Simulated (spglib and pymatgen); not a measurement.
An unreduced description of a crystal follows.

```
Rb2Na3InO4
1.0
    9.78401    -9.90869    -7.55826
   -9.78401     0.00000    -7.55826
    9.78401     0.00000     0.00000
In Na O Rb
4 12 16 8
Direct
  0.89058   0.95694   0.23682
  0.39058   0.95694   0.78802
  0.64638   0.70114   0.72522
  0.14638   0.70114   0.27642
  0.87198   0.72814   0.78422
  0.93748   0.41004   0.18432
  0.16498   0.43514   0.23422
  0.66498   0.43514   0.19822
  0.43748   0.41004   0.65292
  0.09948   0.24804   0.32892
  0.37198   0.22294   0.31502
  0.59948   0.24804   0.86032
  0.37198   0.72814   0.82022
  0.16498   0.92994   0.72902
  0.87198   0.22294   0.27902
  0.66498   0.92994   0.69302
  0.79328   0.55424   0.27142
  0.24398   0.60354   0.88782
  0.00018   0.61304   0.75212
  0.79298   0.05454   0.62542
  0.00018   0.08164   0.22072
  0.74398   0.60354   0.72342
  0.50018   0.08164   0.83432
  0.24368   0.10384   0.24182
  0.03678   0.57644   0.29252
  0.74368   0.10384   0.37062
  0.29298   0.05454   0.78982
  0.53678   0.04504   0.14752
  0.29328   0.55424   0.14262
  0.53678   0.57644   0.67892
  0.03678   0.04504   0.76112
  0.50018   0.61304   0.36572
  0.27748   0.07004   0.50682
  0.75948   0.58804   0.00642
  0.01848   0.08394   0.51152
  0.51848   0.57414   0.00172
  0.01848   0.57414   0.00172
  0.25948   0.58804   0.54282
  0.77748   0.07004   0.97042
  0.51848   0.08394   0.51152
```

Question: What is the symmetry of this crystal? Give space group, standard cell and sites.

Answer: Orthorhombic, point group mmm, Pearson symbol oP40; the primitive cell holds 40 atoms. Sites, in one of the equivalent choices of origin:

Space group Pnnm (No. 58); a = 9.784 Å, b = 9.909 Å, c = 7.558 Å, α = β = γ = 90.00°

| atom | site | symmetry | x | y | z |
|---|---|---|---|---|---|
| Rb | 4g | ..m | 0.2318 | 0.2590 | 0.0000 |
| Rb | 4f | ..2 | 0.5000 | 0.0000 | 0.2451 |
| Na | 8h | 1 | 0.4820 | 0.3535 | 0.2474 |
| Na | 4g | ..m | 0.7657 | 0.0810 | 0.0000 |
| In | 4g | ..m | 0.2244 | 0.1279 | 0.5000 |
| O | 4g | ..m | 0.0822 | 0.7255 | 0.0000 |
| O | 8h | 1 | 0.1932 | 0.0183 | 0.2657 |
| O | 4g | ..m | 0.5644 | 0.2252 | 0.0000 |

Coordinates from mp-504851 of the Materials Project (computed, not measured). By spglib and pymatgen, symprec 0.01 Å.
